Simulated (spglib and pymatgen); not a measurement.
**La₂ZrS₅ in Pnma**

```cif
data_La8S20Zr4
_chemical_formula_sum 'La8 Zr4 S20'
_space_group_name_H-M_alt 'Pnma'
_space_group_IT_number 62
_space_group_name_Hall '-P 2ac 2n'
_cell_length_a 11.57267
_cell_length_b 8.22996
_cell_length_c 7.43738
_cell_angle_alpha 90.000
_cell_angle_beta 90.000
_cell_angle_gamma 90.000
loop_
_atom_site_label
_atom_site_type_symbol
_atom_site_symmetry_multiplicity
_atom_site_Wyckoff_symbol
_atom_site_fract_x
_atom_site_fract_y
_atom_site_fract_z
_atom_site_occupancy
La1 La 8 d 0.17183 0.00144 0.94458 1
Zr1 Zr 4 c 0.00961 0.25000 0.42748 1
S1 S 4 c 0.29285 0.25000 0.16139 1
S2 S 8 d 0.07586 0.53382 0.32527 1
S3 S 4 c 0.19080 0.25000 0.64160 1
S4 S 4 c 0.00441 0.25000 0.05856 1
```

Problem. Decompose the zone-centre vibrations into irreducible representations and say which are IR or Raman active.

Solution. Point group mmm, 32 atoms in the primitive cell, 96 modes. Γ = 14Ag + 10B1g + 14B2g + 10B3g + 10Au + 14B1u + 10B2u + 14B3u. Acoustic: B1u + B2u + B3u. IR active: 13B1u + 9B2u + 13B3u. Raman active: 14Ag + 10B1g + 14B2g + 10B3g. Silent: 10Au. (Labels as in phonopy's character tables, standard setting.)

The structure is the DFT-relaxed one (GGA, GGA+U or r2SCAN) of Materials Project entry mp-1198687. Analysis: spglib and pymatgen, 0.01 Å.
